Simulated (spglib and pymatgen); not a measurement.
```yaml
crystal:
  lattice:
    - [2.62748, 1.51698, 4.95006]
    - [-2.62748, 1.51698, 4.95006]
    - [0.00000, -3.03395, 4.95006]
  atoms:
    - { symbol: Cd, position: [0.50000, 0.50000, 0.50000] }
    - { symbol: Sn, position: [0.00000, 0.00000, 0.00000] }
    - { symbol: F, position: [0.91454, 0.62012, 0.23206] }
    - { symbol: F, position: [0.08546, 0.37988, 0.76794] }
    - { symbol: F, position: [0.62012, 0.23206, 0.91454] }
    - { symbol: F, position: [0.37988, 0.76794, 0.08546] }
    - { symbol: F, position: [0.23206, 0.91454, 0.62012] }
    - { symbol: F, position: [0.76794, 0.08546, 0.37988] }
```

### Question
Compute the reciprocal basis b1, b2, b3 (a_i·b_j = 2π δ_ij).

### Answer
rows in 1/Å:
```
 1.1957   0.6903   0.4231
-1.1957   0.6903   0.4231
 0.0000  -1.3806   0.4231
```

Zone volume 2.095 Å⁻³.

### Question
Reduce the Γ-centred 10×10×10 Monkhorst–Pack mesh by symmetry and time reversal: how many points are left?

### Answer
172 of 1000.

### Question
Give a standard band path and its points in this reciprocal basis.

### Answer
Several could match; the one computed here: the path of Hinuma et al. (seekpath, lattice type hR1): Γ–T, T–H_2, H_0–L, L–Γ, Γ–S_0, S_2–F, F–Γ.

```
point      k1       k2      k3
-----  ------  -------  ------
Γ      0.0000   0.0000  0.0000
T      0.5000   0.5000  0.5000
H_2    0.7707   0.2293  0.5000
H_0    0.5000  -0.2293  0.2293
L      0.5000   0.0000  0.0000
S_0    0.3646  -0.3646  0.0000
S_2    0.6354   0.0000  0.3646
F      0.5000   0.0000  0.5000
```

The structure is the DFT-relaxed one (GGA, GGA+U or r2SCAN) of Materials Project entry mp-13907. Worked out with spglib and pymatgen to 0.01 Å.
